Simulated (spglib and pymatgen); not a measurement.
## SiPt₅Pb in P4/mmm

Space group P4/mmm (No. 123); a = b = 4.0011 Å, c = 7.2129 Å, α = β = γ = 90.00°

| atom | site | symmetry | x | y | z |
|---|---|---|---|---|---|
| Si | 1b | 4/mmm | 0.0000 | 0.0000 | 0.5000 |
| Pt | 4i | 2mm. | 0.0000 | 0.5000 | 0.3029 |
| Pt | 1a | 4/mmm | 0.0000 | 0.0000 | 0.0000 |
| Pb | 1c | 4/mmm | 0.5000 | 0.5000 | 0.0000 |

Question: How many optical modes are there at Γ, of which symmetry, and which show in IR and Raman spectra?

Answer: Point group 4/mmm, 7 atoms in the primitive cell, 21 modes. Γ = A1g + B1g + 2Eg + 4A2u + B2u + 5Eu. Acoustic: A2u + Eu. IR active: 3A2u + 4Eu. Raman active: A1g + B1g + 2Eg. Silent: B2u. (Labels as in phonopy's character tables, standard setting.)

Question: Which tensor components does the point group allow?

Answer: 
| Quantity | Result |
|---|---|
| Point group | 4/mmm |
| Centre of inversion | yes |
| Chiral (Sohncke) group | no |
| Spontaneous polarisation | forbidden |
| Dielectric tensor | 2 independent; non-zero ε11, ε22, ε33 |
| Piezoelectric tensor | all zero |
| Elastic tensor | 6 independent; non-zero C11, C12, C13, C22, C23, C33, C44, C55, C66 |

(Cartesian frame: a along x, b in the xy plane; Voigt indices.)

Coordinates from mp-1025218 of the Materials Project (computed, not measured). Analysis: spglib and pymatgen, 0.01 Å.
